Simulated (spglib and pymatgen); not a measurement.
Simulated powder pattern, Co Kα, λ = 1.79026 Å (kinematic, ideal powder, no thermal factors, no anomalous dispersion; the 14 strongest lines at most, above 1 %, up to 2θ = 90°):

```csv
2θ (°),I/Imax (%)
20.65,26
26.46,10
34.65,9.3
39.94,12
40.68,100
42.02,18
49.81,34
54.47,9.2
55.56,13
67.15,19
73.10,12
75.86,17
87.18,26
88.07,10
```

Question: Pick the candidate that matches the pattern.
(A) Nd3(SiNi3)2, Im-3m (No. 229), a = b = c = 8.9245 Å, α = β = γ = 90.00°
(B) NdSi2Ni9, I4₁/amd, origin choice 1 (No. 141), a = b = 9.7307 Å, c = 6.1444 Å, α = β = γ = 90.00°
(C) Nd(SiPt)2, I4/mmm (No. 139), a = b = 4.2515 Å, c = 9.9866 Å, α = β = γ = 90.00°
(D) Eu2Si5Pt3, Ibam (No. 72), a = 10.1807 Å, b = 11.8075 Å, c = 6.0883 Å, α = β = γ = 90.00°

Answer: C, Nd(SiPt)2, I4/mmm (No. 139), a = b = 4.2515 Å, c = 9.9866 Å, α = β = γ = 90.00°

Other candidates: Eu2Si5Pt3, DFT-relaxed, Materials Project mp-1105156; Nd3(SiNi3)2, DFT-relaxed, Materials Project mp-1190765; NdSi2Ni9, DFT-relaxed, Materials Project mp-1190833.

The structure is the DFT-relaxed one (GGA, GGA+U or r2SCAN) of Materials Project entry mp-20950. (spglib and pymatgen; tolerance 0.01 Å.)
